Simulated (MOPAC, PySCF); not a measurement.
C3H5B, SMILES `C(=C=C)B`, neutral singlet in the gas phase. 

Cartesian coordinates (Å):
```xyz
9

B      1.6971     0.3834    -0.2969
C      0.6145    -0.5835    -0.7794
C     -0.6524    -0.2737    -0.6166
C     -1.8905     0.0633    -0.4401
H      2.8550     0.1168    -0.4370
H      1.3769     1.4106     0.2232
H      0.8457    -1.5332    -1.2592
H     -2.4187    -0.2107     0.4667
H     -2.4275     0.6271    -1.1951
```
Charge 0, spin multiplicity 1.

All levels are single points at this geometry (PBE0-D3(BJ)/def2-TZVP); Pople sets use spherical d functions. Orbital energies aren't observables, and empty levels follow the basis.

```csv
level,HOMO (eV),LUMO (eV),gap (eV),dipole (D),"vertical IE, Delta-SCF (eV)"
PBE-D3(BJ)/def2-TZVP in PySCF,-6.70,-2.88,3.81,1.58,9.93
ωB97X-D3(BJ)/def2-TZVP in PySCF,-10.27,0.20,10.47,1.37,10.18
B3LYP/6-311+G** in PySCF,-7.66,-2.15,5.52,1.44,–
B3LYP/6-31G* in PySCF,-7.34,-1.73,5.60,1.52,9.87
BP86/6-31G* in PySCF,-6.49,-2.62,3.87,1.63,–
M06-2X/6-31G* in PySCF,-8.80,-0.64,8.16,1.36,–
PBE/6-31G* in PySCF,-6.38,-2.54,3.85,1.63,–
SVWN5/6-31G* in PySCF,-6.51,-2.75,3.76,1.70,–
HF/3-21G in PySCF,-10.42,2.05,12.47,1.42,–
HF/6-31G* in PySCF,-10.32,2.26,12.58,1.31,–
AM1 in MOPAC,-10.19,0.29,10.48,0.89,–
PM6 in MOPAC,-10.36,-0.40,9.96,0.93,–
PM7 in MOPAC,-10.37,-0.80,9.57,0.81,–
```
